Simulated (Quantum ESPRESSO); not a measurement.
```xyz
12
Lattice="5.0412 0.0000 0.0000 -2.5206 4.3658 0.0000 0.0000 0.0000 8.6616" Properties=species:S:1:pos:R:3 pbc="T T T"
K      0.0000     0.0000     4.3308
Sc     0.0000     0.0000     0.0000
S      0.0000     2.9105     1.8443
S      2.5206     1.4553     6.8172
O     -0.4116     1.5735     1.3232
O      1.3637     3.2226     1.3232
O     -0.9521     3.9356     1.3232
O      1.5685     0.4303     7.3383
O      2.1090     2.7923     7.3383
O      3.8843     1.1432     7.3383
O      0.0000     2.9105     3.3059
O      2.5206     1.4553     5.3557
```
The geometry is a computed Materials Project entry, not a measured one. It is KSc(SO4)2 in P321; whether this form has been observed was not checked. Stability against distortions was not tested. Forces on the atoms reach 0.26 eV/Å at this level. The run has no spin polarisation.

A lattice sum over point charges, one formal value an element (K +1, Sc +3, S +6, O -2), with no Sternheimer factor, costs far less than a self-consistent run. Taken along the main axis of each site's self-consistent tensor, it gives:

```tsv
site	V along that axis, point charges (a.u.)
K (atom 1)	0.015
Sc (atom 2)	-0.038
S (atoms 3, 4)	-0.022
O1 (atoms 5, 6, 7, 8, 9, 10)	0.518
O2 (atoms 11, 12)	0.509
```

Question: How do the values of PBE PAW (JTH datasets; density from pw.x of a modified build of Quantum ESPRESSO, gradients reconstructed from it by a script) compare?

Answer: 
```tsv
site	Vzz, PAW (a.u.)	PAW over point charges
K	0.099	6.6
Sc	-0.254	6.8
S	-0.325	15
O1	1.443	2.8
O2	1.343	2.6
```
  Cores are frozen. Against all-electron runs on small test molecules, this scheme's |Vzz| missed by +10 % on K, −11 % on Sc, −3 % on S, −2 to +6 % on O.
